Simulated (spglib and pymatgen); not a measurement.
Space group Pbcn (No. 60); a = 13.5919 Å, b = 5.5675 Å, c = 4.8055 Å, α = 90.00°, β = 90.00°, γ = 90.00°

```json
[
 {"atom": "Mg", "site": "4c", "symmetry": ".2.", "x": "0.0000", "y": "0.1836", "z": "0.2500"},
 {"atom": "V", "site": "8d", "symmetry": "1", "x": "0.3374", "y": "0.1836", "z": "0.2427"},
 {"atom": "O", "site": "8d", "symmetry": "1", "x": "0.0988", "y": "0.4011", "z": "0.0482"},
 {"atom": "O", "site": "8d", "symmetry": "1", "x": "0.0834", "y": "0.1203", "z": "0.6012"},
 {"atom": "O", "site": "8d", "symmetry": "1", "x": "0.2460", "y": "0.3625", "z": "0.4015"}
]
```

Q: List the strongest reflections for Cu Kα radiation (λ = 1.54184 Å).

A: Simulated powder pattern, Cu Kα, λ = 1.54184 Å (kinematic, ideal powder, no thermal factors, no anomalous dispersion; the 30 strongest lines at most, above 1 %, up to 2θ = 90°):

| 2θ (°) | d (Å) | I/Imax (%) | hkl |
|---|---|---|---|
| 13.03 | 6.796 | 12 | (200) |
| 17.21 | 5.152 | 3.0 | (110) |
| 25.34 | 3.514 | 41 | (310)+(111) |
| 26.23 | 3.398 | 6.3 | (400) |
| 31.54 | 2.837 | 100 | (311) |
| 32.15 | 2.784 | 11 | (020) |
| 37.33 | 2.409 | 5.2 | (021) |
| 37.43 | 2.403 | 7.5 | (002) |
| 39.79 | 2.265 | 2.2 | (600)+(202) |
| 42.50 | 2.127 | 20 | (321) |
| 42.59 | 2.123 | 10 | (302) |
| 45.74 | 1.983 | 5.2 | (312) |
| 50.15 | 1.819 | 8.3 | (022) |
| 52.05 | 1.757 | 7.1 | (620)+(222) |
| 53.35 | 1.717 | 12 | (330)+(131) |
| 53.49 | 1.713 | 1.8 | (711)+(512) |
| 55.70 | 1.650 | 25 | (621) |
| 55.77 | 1.648 | 18 | (602) |
| 56.94 | 1.617 | 2.3 | (331) |
| 63.86 | 1.458 | 13 | (313)+(910) |
| 65.85 | 1.418 | 4.9 | (622) |
| 66.98 | 1.397 | 10 | (332) |
| 67.11 | 1.395 | 11 | (911) |
| 67.46 | 1.388 | 10.0 | (023)+(821) |
| 70.43 | 1.337 | 5.2 | (041) |
| 74.10 | 1.280 | 1.8 | (921) |
| 76.43 | 1.246 | 2.0 | (912) |
| 82.32 | 1.171 | 3.2 | (930)+(732) |
| 84.07 | 1.151 | 5.7 | (641) |
| 85.79 | 1.133 | 3.3 | (12 0 0)+(404) |

Structure: Materials Project mp-1196870, relaxed with DFT. Worked out with spglib and pymatgen to 0.01 Å.
